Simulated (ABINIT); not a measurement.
**How far to go with the plane-wave cutoff: LiCl (I4mm, 2 atoms in the cell)**

```yaml
crystal:
  lattice:
    - [0.00000, 2.57771, 2.57771]
    - [2.57771, 0.00000, 2.57771]
    - [2.57771, 2.57771, 0.00000]
  atoms:
    - { symbol: Li, position: [0.00970, 0.00970, 0.99030] }
    - { symbol: Cl, position: [0.50000, 0.50000, 0.50000] }
```

Computed with PBEsol, norm-conserving pseudopotentials (PseudoDojo nc-sr-04 PBEsol standard) (plane waves; ABINIT).

Base settings: pseudos = [Li.upf, Cl.upf]; ecut = 37 Ha; occopt = 3; tsmear = 0.00183747 Ha; ngkpt = 3 3 3; nshiftk = 1; shiftk = 0 0 0; potentials = PseudoDojo nc-sr-04 PBEsol standard; nband = 10; kptopt = 1.

The second cell is the first with its lattice scaled by 0.98.

The mesh stays at the base's, so the ladder's end is converged at best in this setting alone.

Only quantities that move along the ladder and can be compared are tabulated; the gap is left out on so coarse a mesh.

The count of work is k-points × plane waves × bands × iterations; it is no time. 

The starting cell has typed, rounded lattice constants, without a prior relaxation at this level. Its lattice was rescaled by up to half a per cent. One atom was moved a little off its site on purpose.

```csv
ecut,free energy less the last step's (meV/atom),energy of the compressed cell less the first (meV/atom),pressure (GPa),largest difference of a force vector from the last step's (eV/Å),count of work / last
13 Ha,3487.05,-168.18,-74.43,0.002,0.056
15 Ha,2019.66,-41.40,-53.08,0.008,0.070
17 Ha,1142.07,-0.99,-36.51,0.008,0.084
18 Ha,852.23,-37.64,-29.91,0.005,0.091
20 Ha,454.77,-7.63,-19.30,0.000,0.11
22 Ha,225.70,9.35,-11.76,0.002,0.12
26 Ha,49.36,0.37,-4.22,0.000,0.16
30 Ha,8.30,0.61,-1.71,0.000,0.20
33 Ha,1.49,0.39,-1.11,0.000,0.23
37 Ha,0.27,0.31,-0.96,0.000,0.27
41 Ha,0.20,0.30,-0.95,0.000,0.31
44 Ha,0.17,0.30,-0.95,0.000,0.35
50 Ha,0.12,0.29,-0.94,0.000,0.42
56 Ha,0.11,0.29,-0.94,0.000,0.50
65 Ha,0.06,0.30,-0.95,0.000,0.63
74 Ha,0.04,0.30,-0.94,0.000,0.76
89 Ha,0.00,0.30,-0.95,0.000,1.0
```

Coarsest ecut that holds the pressure within 0.1 GPa of the last step, with all finer ones: 37 Ha, at 0.27 of the last step's count of work; the step before is off by 0.17 GPa.

Coarsest ecut that holds the free energy within 2 meV/atom of the last step, with all finer ones: 33 Ha, at 0.23 of the last step's count of work; the step before is off by 8.3 meV/atom.

Coarsest ecut that holds the energy of the compressed cell less the first within 0.2 meV/atom of the last step, with all finer ones: 33 Ha, at 0.23 of the last step's count of work; the step before is off by 0.31 meV/atom.

The energy difference between the two cells stays within 1 meV/atom of the last step's from 26 Ha on, the total only from 37 Ha on: much of the error is common to both cells and cancels.

At the lowest cutoff the pressure lies 73.5 GPa under the last step's, the usual sign of Pulay stress in an incomplete plane-wave basis.
